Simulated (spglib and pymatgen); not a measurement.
SrMo₂(AsO₆)₂ structure problem

Space group P2₁/c (No. 14); a = 6.6822 Å, b = 7.0344 Å, c = 10.6826 Å, α = γ = 90.00°, β = 91.42°

```
atom  site  symmetry       x       y       z
----  ----  --------  ------  ------  ------
Sr      2d        -1  0.5000  0.0000  0.5000
Mo      4e         1  0.7515  0.0476  0.1641
As      4e         1  0.2576  0.9584  0.1552
O       4e         1  0.2769  0.8143  0.0270
O       4e         1  0.4523  0.1202  0.1604
O       4e         1  0.0399  0.0909  0.1400
O       4e         1  0.7426  0.3532  0.1996
O       4e         1  0.2855  0.3236  0.4034
O       4e         1  0.2433  0.4934  0.1770
```

Question: List the spots of the zero-order Laue zone for the beam along [001].

Answer: one of each Friedel pair, out to 0.57 1/Å (kinematic intensities, thin crystal, no double diffraction; above 0.5 % of the strongest):

```json
[
 {"hkl": "100", "g (1/Å)": "0.150", "d (Å)": "6.680", "I (%)": "20"},
 {"hkl": "110", "g (1/Å)": "0.206", "d (Å)": "4.844", "I (%)": "13"},
 {"hkl": "1 -1 0", "g (1/Å)": "0.206", "d (Å)": "4.844", "I (%)": "13"},
 {"hkl": "020", "g (1/Å)": "0.284", "d (Å)": "3.517", "I (%)": "100"},
 {"hkl": "200", "g (1/Å)": "0.299", "d (Å)": "3.340", "I (%)": "81"},
 {"hkl": "120", "g (1/Å)": "0.321", "d (Å)": "3.112", "I (%)": "2.4"},
 {"hkl": "1 -2 0", "g (1/Å)": "0.321", "d (Å)": "3.112", "I (%)": "2.4"},
 {"hkl": "220", "g (1/Å)": "0.413", "d (Å)": "2.422", "I (%)": "9.7"},
 {"hkl": "2 -2 0", "g (1/Å)": "0.413", "d (Å)": "2.422", "I (%)": "9.7"},
 {"hkl": "130", "g (1/Å)": "0.452", "d (Å)": "2.212", "I (%)": "19"},
 {"hkl": "1 -3 0", "g (1/Å)": "0.452", "d (Å)": "2.212", "I (%)": "19"},
 {"hkl": "310", "g (1/Å)": "0.471", "d (Å)": "2.123", "I (%)": "12"},
 {"hkl": "3 -1 0", "g (1/Å)": "0.471", "d (Å)": "2.123", "I (%)": "12"},
 {"hkl": "320", "g (1/Å)": "0.532", "d (Å)": "1.881", "I (%)": "2.9"},
 {"hkl": "3 -2 0", "g (1/Å)": "0.532", "d (Å)": "1.881", "I (%)": "2.9"},
 {"hkl": "040", "g (1/Å)": "0.569", "d (Å)": "1.759", "I (%)": "3.8"}
]
```

Coordinates from mp-541910 of the Materials Project (computed, not measured). By spglib and pymatgen, symprec 0.01 Å.
